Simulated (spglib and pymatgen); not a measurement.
```cif
data_Lu12Pt4
_chemical_formula_sum 'Lu12 Pt4'
_space_group_name_H-M_alt 'Pnma'
_space_group_IT_number 62
_space_group_name_Hall '-P 2ac 2n'
_cell_length_a 6.87020
_cell_length_b 9.29549
_cell_length_c 6.31914
_cell_angle_alpha 90.000
_cell_angle_beta 90.000
_cell_angle_gamma 90.000
loop_
_atom_site_label
_atom_site_type_symbol
_atom_site_symmetry_multiplicity
_atom_site_Wyckoff_symbol
_atom_site_fract_x
_atom_site_fract_y
_atom_site_fract_z
_atom_site_occupancy
Lu1 Lu 8 d 0.17972 0.06085 0.31485 1
Lu2 Lu 4 c 0.02724 0.25000 0.87473 1
Pt1 Pt 4 c 0.39291 0.25000 0.04275 1
```

Task: Compute the powder pattern for Cu Kα radiation (λ = 1.54184 Å).

Result: Simulated powder pattern, Cu Kα, λ = 1.54184 Å (kinematic, ideal powder, no thermal factors, no anomalous dispersion; the 30 strongest lines at most, above 1 %, up to 2θ = 90°):

| 2θ (°) | d (Å) | I/Imax (%) | hkl |
|---|---|---|---|
| 19.08 | 4.651 | 15 | (101) |
| 19.10 | 4.648 | 15 | (020) |
| 21.36 | 4.159 | 28 | (111) |
| 29.60 | 3.018 | 19 | (201) |
| 31.16 | 2.871 | 70 | (211)+(102) |
| 32.17 | 2.782 | 82 | (031) |
| 32.41 | 2.762 | 82 | (220) |
| 32.65 | 2.743 | 100 | (112) |
| 34.32 | 2.613 | 60 | (022) |
| 34.79 | 2.579 | 64 | (131) |
| 35.46 | 2.531 | 70 | (221) |
| 36.80 | 2.442 | 34 | (122) |
| 38.75 | 2.324 | 28 | (040) |
| 39.15 | 2.301 | 52 | (230) |
| 39.96 | 2.256 | 37 | (212) |
| 41.96 | 2.153 | 32 | (301) |
| 43.13 | 2.098 | 33 | (311) |
| 46.12 | 1.968 | 14 | (113) |
| 49.32 | 1.848 | 42 | (123) |
| 55.44 | 1.657 | 24 | (401) |
| 57.96 | 1.591 | 27 | (332) |
| 58.29 | 1.583 | 21 | (251) |
| 59.21 | 1.560 | 28 | (152) |
| 59.64 | 1.550 | 15 | (303) |
| 59.68 | 1.549 | 20 | (060) |
| 60.10 | 1.540 | 19 | (104) |
| 64.13 | 1.452 | 20 | (252) |
| 68.72 | 1.366 | 17 | (153) |
| 73.40 | 1.290 | 14 | (521) |
| 80.02 | 1.199 | 14 | (334) |

Coordinates from mp-1189834 of the Materials Project (computed, not measured). (spglib and pymatgen; tolerance 0.01 Å.)
